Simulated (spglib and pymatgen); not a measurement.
## K2H4Pt in P4₂/mnm

Space group P4₂/mnm (No. 136); a = 5.578 Å, b = 5.578 Å, c = 8.112 Å, α = 90.00°, β = 90.00°, γ = 90.00°

```
atom  site  symmetry       x       y       z
----  ----  --------  ------  ------  ------
K       4d      -4..  0.0000  0.5000  0.2500
H       4f      m.2m  0.2092  0.2092  0.0000
H       4e      2.mm  0.0000  0.0000  0.2033
Pt      2a      m.mm  0.0000  0.0000  0.0000
```

Do the factor-group analysis of the Γ-point phonons.

Point group 4/mmm, 14 atoms in the primitive cell, 42 modes. Γ = 2A1g + A2g + 2B1g + 3B2g + 5Eg + A1u + 4A2u + 3B1u + 8Eu. Acoustic: A2u + Eu. IR active: 3A2u + 7Eu. Raman active: 2A1g + 2B1g + 3B2g + 5Eg. Silent: A2g + A1u + 3B1u. (Labels as in phonopy's character tables, standard setting.)

The structure is the DFT-relaxed one (GGA, GGA+U or r2SCAN) of Materials Project entry mp-974713. By spglib and pymatgen, symprec 0.01 Å.
